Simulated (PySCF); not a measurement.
Gas-phase reaction: GeS + 4 H → GeH2 + H2S

Energies from PySCF, thermal terms from the rigid-rotor harmonic-oscillator model, ideal gas at 1 bar. † marks an energy on the PBE0/def2-TZVP geometry and frequencies; other levels use their own. CCSD(T) freezes the core. 6-31G* has spherical d functions here. Open shells (unrestricted): H (multiplicity 2); the rest are closed-shell singlets. B3LYP is the form with VWN-RPA correlation. Ge: all electrons, no relativistic terms. GeH2: computed as isolated molecules; such fragments, hydroxides, amides, oligomers or adducts are transient or little studied in the gas. CCSD(T) isn't extrapolated to the basis-set limit. Warning, large T1 diagnostic: GeS (CCSD(T)/def2-SVP†).

```tsv
level	ΔH°(298 K), kJ
B3LYP/6-31G*	-744
B3LYP/def2-TZVP†	-760
CCSD(T)/def2-SVP†	(withheld)
HF/6-31G*	(withheld)
HF/def2-TZVP†	-581
PBE/def2-SVP	-702
PBE/def2-TZVP†	(withheld)
PBE0/def2-TZVP	-725
r2SCAN/def2-TZVP†	(withheld)
ωB97M-V/def2-TZVP†	-760
```

Q: Complete the blanks.

A: 
- CCSD(T)/def2-SVP†, ΔH°(298 K), kJ: -711
- HF/6-31G*, ΔH°(298 K), kJ: -558
- PBE/def2-TZVP†, ΔH°(298 K), kJ: -710
- r2SCAN/def2-TZVP†, ΔH°(298 K), kJ: -732
